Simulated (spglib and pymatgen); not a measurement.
# RbTmS2: one structure

A powder of RbTmS2 is trigonal.

Simulated powder pattern, Mo Kα, λ = 0.71073 Å (kinematic, ideal powder, no thermal factors, no anomalous dispersion; the 18 strongest lines at most, above 1 %, up to 2θ = 45°):

```
2θ (°)  I/Imax (%)
------  ----------
5.33            33
10.68           26
12.30           47
13.77          100
17.17           10
18.52           40
20.46           37
21.16          7.9
21.43           18
23.13           23
23.94          9.1
24.74           20
27.73           12
27.78           11
29.81           16
32.32           18
34.71           12
38.64          9.2
```

Question: What lattice and cell parameters give these lines?

Answer: Centring R, a = b = 4.0017 Å, c = 22.9195 Å, α = β = 90.00°, γ = 120.00°. Lines: 5.33° (0003), 10.68° (0006), 12.30° (0 1 -1 2), 13.77° (1 0 -1 4), 17.17° (1 0 -1 7), 18.52° (0 1 -1 8), 20.46° (1 1 -2 0), 21.16° (1 1 -2 3), 21.43° (1 0 -1 10), 23.13° (1 1 -2 6), 23.94° (2 0 -2 2), 24.74° (0 2 -2 4), 27.73° (2 0 -2 8), 27.78° (0 1 -1 14), 29.81° (1 1 -2 12), 32.32° (2 1 -3 4), 34.71° (1 2 -3 8), 38.64° (1 1 -2 18). The structure behind the pattern has space group R-3m, hexagonal axes (No. 166); the lines alone need not fix it.

The structure is the DFT-relaxed one (GGA, GGA+U or r2SCAN) of Materials Project entry mp-9368. Analysis: spglib and pymatgen, 0.01 Å.
